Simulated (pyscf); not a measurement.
HO–InH–PH₂ → H₂P–In [singlet] + water (H₂O) (1,1-elimination; singlet surface; In–O, H–In broken, H–O formed). Structures and frequencies: ωB97X-D3(BJ)/def2-SVP in PySCF. MP2 and CC: frozen core, UHF for open shells. ΔMP2 is the change of the MP2 total energy from the triple- to the quadruple-zeta basis. Energies in eV from the reactant's lowest minimum found.

```
level                             barrier  reaction energy
--------------------------------  -------  ---------------
PBE/def2-TZVP                        1.52            +0.09
r²SCAN/def2-TZVP                     1.73            +0.29
PBE0-D3(BJ)/def2-TZVP                1.84            +0.15
ωB97M-D3(BJ)/def2-TZVP                  ?            +0.17
HF/def2-TZVP                         2.69            +0.03
MP2/def2-QZVPP                       1.90            +0.12
CCSD(T)/def2-TZVPP + ΔMP2(QZVPP)        ?                ?
```

### Question
Complete the blanks.

### Answer

- ωB97M-D3(BJ)/def2-TZVP, barrier: 2.03
- CCSD(T)/def2-TZVPP + ΔMP2(QZVPP), barrier: 1.95
- CCSD(T)/def2-TZVPP + ΔMP2(QZVPP), reaction energy: +0.13

On the product side the descent ends in a bound adduct, 0.45 eV under the separated species and 2.29 eV under the saddle at ωB97X-D3(BJ)/def2-TZVP. At ωB97X-D3(BJ) the barrier from the zero used here is 2.15 eV. This is the saddle that the search found; another between the same sides may lie lower. The CCSD(T) − MP2 part came from the unnamed code, without density fitting, on the same reference. The frozen core leaves the outer d or s,p core shells of the metals and heavy elements correlated in the MP2 and CC values, and def2-TZVPP describes them poorly, which can shift differences by a few kcal/mol. Elements past Kr carry the def2 core potentials, without spin-orbit coupling.
